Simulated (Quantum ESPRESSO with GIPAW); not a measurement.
# Assigning the 17O lines of Ac2O3

The values are calculated: DFT, PBEsol, plane-wave PAW (pslibrary 1.0.0 recipes), scalar-relativistic, GIPAW shieldings (Quantum ESPRESSO with GIPAW, a patched development version). Shieldings are without the macroscopic shape term, which is common to all sites.

```cif
data_structure
_symmetry_space_group_name_H-M 'P 1'
_symmetry_Int_Tables_number 1
_cell_length_a 4.0800
_cell_length_b 4.0800
_cell_length_c 6.3000
_cell_angle_alpha 90.000
_cell_angle_beta 90.000
_cell_angle_gamma 120.000
_cell_volume 90.82
loop_
_atom_site_label
_atom_site_type_symbol
_atom_site_fract_x
_atom_site_fract_y
_atom_site_fract_z
_atom_site_occupancy
Ac1 Ac 0.66667 0.33333 0.75388 1
Ac2 Ac 0.33333 0.66667 0.24612 1
O3 O 0.66667 0.33333 0.35631 1
O4 O 0.33333 0.66667 0.64369 1
O5 O 0.00000 0.00000 0.00000 1
```

The cell is an entry of the Crystallography Open Database; it need not be the form that is stable at ambient conditions. The coordinates shown are those after relaxation (atoms relaxed).

The O sites:

```csv
site,atom no.,atoms in cell,site symmetry,surroundings,bonds (Å)
O(1),3,2,3m,bound to Ac4,2.46 to 2.50
O(2),5,1,-3m,bound to Ac6,2.820
```

The lines to be assigned:

| line | σ_iso (ppm) | relative area | span (ppm) | skew |
| --- | --- | --- | --- | --- |
| A | -307.7 | 1 | 64.8 | 1.00 |
| B | -376.1 | 2 | 161.4 | -1.00 |

**Question.** Which site gives which line?

A: A is O(2) (bound to Ac6); B is O(1) (bound to Ac4). The areas settle A and B, whose multiplicities are unique.

Wall times in the study that this comes from, which may hold more runs than are used here (Ac2O3, 5 atoms), all on 4 MPI ranks of Arm Neoverse V1, shared host:

| program | run | level | k-mesh | cutoff | runs | wall time |
| --- | --- | --- | --- | --- | --- | --- |
| Quantum ESPRESSO's pw.x | SCF | PBEsol | 5×5×3 | 55 Ry | 2 | 54 s to 3 min each |
| Quantum ESPRESSO's pw.x | relaxation of atoms | PBEsol | 4×4×3 | 50 Ry | 1 | 5.1 min |
| Quantum ESPRESSO's gipaw.x | NMR shieldings | PBEsol | 5×5×3 | 55 Ry | 1 | 6.8 min |
| Quantum ESPRESSO's pw.x | SCF | PBEsol | 7×7×4 | 55 Ry | 1 | 4.3 min |
| Quantum ESPRESSO's gipaw.x | NMR shieldings | PBEsol | 7×7×4 | 55 Ry | 1 | 16 min |
| Quantum ESPRESSO's pw.x | SCF | PBE | 5×5×3 | 55 Ry | 1 | 3 min |
| Quantum ESPRESSO's gipaw.x | NMR shieldings | PBE | 5×5×3 | 55 Ry | 1 | 6.8 min |
| Quantum ESPRESSO's pw.x | SCF | PBEsol | 5×5×3 | 70 Ry | 1 | 3.7 min |
| Quantum ESPRESSO's gipaw.x | NMR shieldings | PBEsol | 5×5×3 | 70 Ry | 1 | 10 min |

Each time is that of one step. Some steps read the files of earlier runs, which need not all be listed here.

[Banner, clock, file and message-heading lines were taken out of the pw.x and gipaw.x logs.]

[Logs are printed without paths, hosts, clocks, repeated set-up lines and the standing remarks that a program may print on its own settings, such as how far it seeks lower states.]

[Hosts, paths, dates, database ids (printed as entryN), source tags and the programs' standing remarks are cut or masked in the printed files.]

[This study's Quantum ESPRESSO runs used a patched development version (8.0dev).]
